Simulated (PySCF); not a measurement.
Gas-phase reaction: AgCl + AgH → 2 Ag + HCl

Computed with PySCF and rigid-rotor harmonic-oscillator thermochemistry at 1 bar. † marks an energy on the PBE0/def2-TZVP geometry and frequencies; other levels use their own. Open shells (unrestricted): Ag (multiplicity 2); the rest are closed-shell singlets. Ag: scalar-relativistic def2 core potential, no spin-orbit coupling.

PBE0/def2-QZVP† gives ΔH°(298 K) = 92 kJ.

Task: What do BLYP/def2-TZVP†, PBE/def2-SVP, ωB97M-V/def2-TZVP† give?

Result: BLYP/def2-TZVP†: 91 kJ; PBE/def2-SVP: 113 kJ; ωB97M-V/def2-TZVP†: 122 kJ. For scale, ΔH°(298 K) is 92 kJ at this level, 122 kJ at ωB97M-V/def2-TZVP†, and runs from 1 to 485 kJ over the 18 levels computed.
